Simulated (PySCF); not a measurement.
Bonds broken one at a time in the series Ge Br-H. All species are isolated molecules in the gas phase. Strings in code marks are SMILES.

Level of theory: PySCF with ωB97X-D3(BJ)/def2-TZVP // B3LYP-D3(BJ)/def2-SVP. All candidates: neutral, multiplicity 2. 

```
Quantity                          Value
-----------------------------  --------
dipole moment                    0.07 D
highest occupied spin orbital  -8.52 eV
```

Q: Identify which member has these values.
A. `[Br][GeH][Br]`
B. `[GeH2][Br]`
C. `[GeH3]`

A: C, `[GeH3]`. The others give `[GeH2][Br]`: 1.88 D, -8.92 eV; `[Br][GeH][Br]`: 1.74 D, -9.26 eV
